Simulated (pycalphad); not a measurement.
Source of the numbers: pycalphad with the COST 507 light-alloy database (1999); pressure 1 atm. The data set is of 1999 and partly superseded. Diffusion is slow at the low end, where real alloys seldom reach equilibrium.

Molar enthalpy of Al-0.2Fe (at.%) in equilibrium (SER reference):

```tsv
T (K)	H (kJ/mol)	phases
1850	57.78	liquid
1750	54.60	liquid
1650	51.42	liquid
1550	48.24	liquid
1450	45.07	liquid
1350	41.89	liquid
1250	38.72	liquid
1150	35.54	liquid
1050	32.37	liquid
1000	30.78	liquid
950	29.19	liquid
900	16.78	fcc + AL13FE4
850	15.15	fcc + AL13FE4
750	12.06	fcc + AL13FE4
650	9.13	fcc + AL13FE4
550	6.31	fcc + AL13FE4
```

Cooling from 950 K to 900 K, across the freezing range, releases 12.4 kJ/mol, or 459 J/g. The slope is 32 J/(mol K) in the liquid and 33 J/(mol K) just below the solidus, where it includes any heat of precipitation. Liquidus 932 K, solidus 927 K. Changes were sought between steps of 50 K, so a narrower field can be missed.

Database names, with the compositions (at.%) that they take in these runs: AL13FE4: Al 76 Fe 24.
